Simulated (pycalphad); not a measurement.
Source of the numbers: pycalphad with the COST 507 light-alloy database (1999); pressure 1 atm. The database dates from 1999; later assessments differ in places, in temperatures and in the compounds included. Not assessed as a whole: an extrapolation from subsystems, which can miss ternary compounds. Phase fractions are per mole of atoms. Diffusion is slow at the low end, where real alloys seldom reach equilibrium.

Q: Give the equilibrium state of Al-0.24Mg-1.86Zn-0.23Cu (at.%) at 420 K.

A: FCC_A1, fraction 0.987, with 0.01 Mg, 1.4 Zn, 0.02 Cu at.%; LAVES_C14, fraction 0.007, with 33.3 Mg, 65.5 Zn, 0.40 Cu at.%; ALCU_THETA, fraction 0.006, with no Mg, no Zn, 33.3 Cu at.%.

Q: Give the equilibrium state of Al-0.24Mg-1.86Zn-0.23Cu (at.%) at 900 K.

A: FCC_A1, fraction 0.993, with 0.24 Mg, 1.8 Zn, 0.22 Cu at.%; LIQUID, fraction 0.007, with 0.86 Mg, 4.4 Zn, 2.1 Cu at.%.

Database names, with the compositions (at.%) that they take in these runs: ALCU_THETA: Al 67 Cu 33; LAVES_C14: Zn 60-66 Mg 33 Al 0-4 Cu 0-2. FCC_A1 is fcc. An entry "none" or "no" means that the model of the phase leaves that element out.
